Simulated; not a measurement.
Spin states of I3Nb (SMILES [I][Nb]([I])[I]), each relaxed at B3LYP-D3(BJ)/def2-TZVP; lowest solutions found, singlets restricted, no spin–orbit coupling, no relativity up to Kr.
Multiplicity 3 (charge 0, multiplicity 3):
```xyz
4

Nb     0.0533    -0.0069     0.0283
I     -2.1265    -1.4662    -0.3489
I     -0.1136     2.3501    -1.1703
I      2.1289    -0.8100     1.4348
```
Multiplicity 1 (charge 0, multiplicity 1):
```csv
atom,x (Å),y (Å),z (Å)
Nb,-0.0141,0.0165,-0.0141
I,-2.0831,-1.5502,-0.2885
I,-0.0080,2.3752,-1.1310
I,2.0472,-0.7746,1.3775
```

Programs: an electronic-structure code. Values without a source in brackets are computed. In def2 rows elements past Kr take small-core potentials, without spin–orbit coupling.

The energy of multiplicity 1 less that of multiplicity 3 (kcal/mol) and the share of exact exchange:

| functional | exact exchange (%) | value |
|---|---|---|
| PBE/def2-TZVPP | 0 | 13.38 |
| PBE0/def2-TZVPP | 25 | 16.32 |
| BLYP/def2-TZVPP | 0 | 10.10 |
| B3LYP/def2-TZVPP | 20 | 12.11 |
| BHLYP/def2-TZVPP | 50 | 15.12 |
| r2SCAN/def2-TZVPP | 0 | 17.31 |
| r2SCANh/def2-TZVPP | 10 | 18.22 |

Problem. Take the value as linear in the share of exact exchange along PBE and PBE0. Give the slope, say whether the sign turns, and set the other functionals against that line.

Solution. 
Slope: (16.32 − (13.38))/2.5 = 1.18 kcal/mol for each 10 %. The line keeps its sign from 0 to 100 %. At 50 % it gives 19.3 kcal/mol. The LYP pair gives (15.12 − (10.10))/5 = 1.00 for each 10 %. BHLYP, at 50 %, lies -4.1 from the PBE line. B3LYP, at 20 %, lies -3.6 from the PBE line. r2SCAN, with none, stands 3.9 from PBE. The r2SCAN pair gives 0.91 for 10 %.
